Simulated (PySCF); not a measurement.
Gas-phase reaction: ZrCl₂(OH)₂ + Cl₂ ⇌ ZrCl₄ + 2 O + H₂

Computed with PySCF (xtb for GFN2) and rigid-rotor harmonic-oscillator thermochemistry at 1 bar. † marks an energy on the PBE0/def2-TZVP geometry and frequencies; other levels use their own. CCSD(T) freezes the core. Open shells (unrestricted): O (multiplicity 3, electronic degeneracy 9); the rest are closed-shell singlets. GFN2 has no spin-polarisation term. Spin-orbit splitting is ignored; it lowers the true energy and changes the entropy of O. Zr: scalar-relativistic def2 core potential, no spin-orbit coupling. ZrCl₂(OH)₂: computed as isolated molecules; such fragments, hydroxides, amides, oligomers or adducts are transient or little studied in the gas. CCSD(T) isn't extrapolated to the basis-set limit; its ΔH°(298 K) is 653.3 kJ in def2-SVP and 716.5 kJ in def2-TZVPP. The harmonic model lacks anharmonicity and excited electronic states, which grow with temperature; levels with a mode under 35 cm⁻¹ are left out. Soft modes under 120 cm⁻¹ make the harmonic entropy rough for ZrCl₂(OH)₂, ZrCl₄.

ΔH° and ΔS° at 298 K: CCSD(T)/def2-SVP† 653 kJ, 208 J/K; CCSD(T)/def2-TZVPP† 717 kJ, 208 J/K; GFN2-xTB 1439 kJ, 196 J/K; M06-2X/def2-TZVP† 754 kJ, 208 J/K; PBE/def2-SVP 808 kJ, 213 J/K.

Problem. With the heat capacities included, give log10 K (1 bar) at 500, 600, 1200, 1400, 1800 K from CCSD(T)/def2-SVP†, CCSD(T)/def2-TZVPP†, GFN2-xTB, M06-2X/def2-TZVP†, PBE/def2-SVP.

Solution. 
| T (K) | CCSD(T)/def2-SVP† | CCSD(T)/def2-TZVPP† | GFN2-xTB | M06-2X/def2-TZVP† | PBE/def2-SVP |
|---|---|---|---|---|---|
| 500 | -57.3 | -63.9 | -140.0 | -67.9 | -73.3 |
| 600 | -45.9 | -51.4 | -114.9 | -54.7 | -59.1 |
| 1200 | -17.3 | -20.1 | -52.2 | -21.8 | -23.8 |
| 1400 | -13.3 | -15.6 | -43.2 | -17.0 | -18.8 |
| 1800 | -7.8 | -9.7 | -31.3 | -10.8 | -12.1 |
